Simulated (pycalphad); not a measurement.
All values are pycalphad results on the COST 507 light-alloy database (1999) (1 atm), not direct measurements. No gas phase is included, though pure Mg would boil below 1327 °C. The database dates from 1999; later assessments differ in places, in temperatures and in the compounds included. Kinetics are ignored, which matters at the lower temperatures.

**Question.** How does the equilibrium phase assembly of Al-62.7Mg (at.%) change on cooling from 1327 °C to 77 °C?

**Answer.** 
```json
[
 {"T (°C)": "454.2", "phases above": "LIQUID", "phases below": "ALMG_GAMMA + LIQUID"},
 {"T (°C)": "436.3", "phases above": "ALMG_GAMMA + LIQUID", "phases below": "ALMG_GAMMA + HCP_A3"}
]
```
Changes were sought between steps of 25 K, so a narrower field can be missed.

Database names, with the compositions (at.%) that they take in these runs: ALMG_GAMMA: Mg 58-60 Al 40-42. HCP_A3 is hcp.
